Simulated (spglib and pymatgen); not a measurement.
```
Yb5Ag3
1.0
   -3.94851     3.94851     7.36628
    3.94851    -3.94851     7.36628
    3.94851     3.94851    -7.36628
Yb Ag
10 6
Direct
  0.81216   0.97748   0.50000
  0.18784   0.02252   0.50000
  0.97748   0.47748   0.16532
  0.02252   0.52252   0.83468
  0.47748   0.31216   0.50000
  0.52252   0.68784   0.50000
  0.31216   0.81216   0.83468
  0.68784   0.18784   0.16532
  0.00000   0.00000   0.00000
  0.50000   0.50000   0.00000
  0.12946   0.37054   0.50000
  0.87054   0.62946   0.50000
  0.37054   0.87054   0.24108
  0.62946   0.12946   0.75892
  0.25000   0.25000   0.00000
  0.75000   0.75000   0.00000
```

Task: Compute the reciprocal basis b1, b2, b3 (a_i·b_j = 2π δ_ij).

Result: rows in 1/Å:
```
0.0000  0.7956  0.4265
0.7956  0.0000  0.4265
0.7956  0.7956  0.0000
```

Zone volume 0.5400 Å⁻³.

Task: Reduce the Γ-centred 4×4×4 Monkhorst–Pack mesh by symmetry and time reversal: how many points are left?

Result: 13 of 64.

Structure: Materials Project mp-571212, relaxed with DFT. Worked out with spglib and pymatgen to 0.01 Å.
